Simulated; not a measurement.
The pair A = PH3 (SMILES P) (first 4 atoms), B = CH3Cl (SMILES CCl); geometry from B3LYP-D3(BJ)/def2-TZVP.
(charge 0, multiplicity 1):
```xyz
9

P     -0.5668    -0.2984     0.0133
H     -0.5836    -0.4566    -1.3971
H     -1.6049     0.6650     0.0156
H      0.4647     0.6716    -0.0098
C     -0.5361    -0.7434     3.8331
Cl    -0.5332     0.9940     3.3756
H     -0.5407    -1.3282     2.9184
H      0.3582    -0.9417     4.4158
H     -1.4276    -0.9372     4.4216
```

Cores are frozen in the correlated methods. MP2 and its Hartree–Fock in aug-cc-pV(Q+d)Z, aug-cc-pV(T+d)Z are density fitted.

Programs: an electronic-structure code (Gaussian orbitals). Each number belongs to the level named beside it.

The counterpoise-corrected interaction energy is E(AB) − E(A in the pair's basis) − E(B in the pair's basis). Total energies (hartree):

```
level                              AB  A in the pair's basis  B in the pair's basis
-----------------------  ------------  ---------------------  ---------------------
HF/aug-cc-pV(T+d)Z       -841.6397344           -342.4905863           -499.1496958
MP2/aug-cc-pV(T+d)Z      -842.1981781           -342.6640134           -499.5308106
HF/aug-cc-pV(Q+d)Z       -841.6486942           -342.4939301           -499.1553054
MP2/aug-cc-pV(Q+d)Z      -842.2440097           -342.6775637           -499.5628787
MP2/aug-cc-pV(D+d)Z      -842.0540361           -342.6202573           -499.4309771
CCSD(T)/aug-cc-pV(D+d)Z  -842.1296558           -342.6549944           -499.4723130
```

Question: Work out the counterpoise-corrected interaction energy at the basis-set limit: extrapolate the MP2 correlation part as X⁻³, take Hartree–Fock from the larger set, and add the CCSD(T) − MP2 difference of aug-cc-pV(D+d)Z.

Answer: 
1. Differences (1 hartree = 627.509 kcal/mol): HF/aug-cc-pV(T+d)Z 0.344; MP2/aug-cc-pV(T+d)Z -2.105; HF/aug-cc-pV(Q+d)Z 0.340; MP2/aug-cc-pV(Q+d)Z -2.239; MP2/aug-cc-pV(D+d)Z -1.758; CCSD(T)/aug-cc-pV(D+d)Z -1.474.
2. Correlation parts, MP2 less HF: -2.448 in aug-cc-pV(T+d)Z (X = 3), -2.578 in aug-cc-pV(Q+d)Z (X = 4).
3. Limit (4³·(-2.578) − 3³·(-2.448))/(4³ − 3³) = -2.673; with HF/aug-cc-pV(Q+d)Z it gives -2.333.
4. CCSD(T) less MP2 in aug-cc-pV(D+d)Z: 0.284.
Result: -2.05 kcal/mol, against -2.10 at MP2/aug-cc-pV(T+d)Z. It is an estimate of this method's limit, not of the exact value.

The program is a first-principles code.
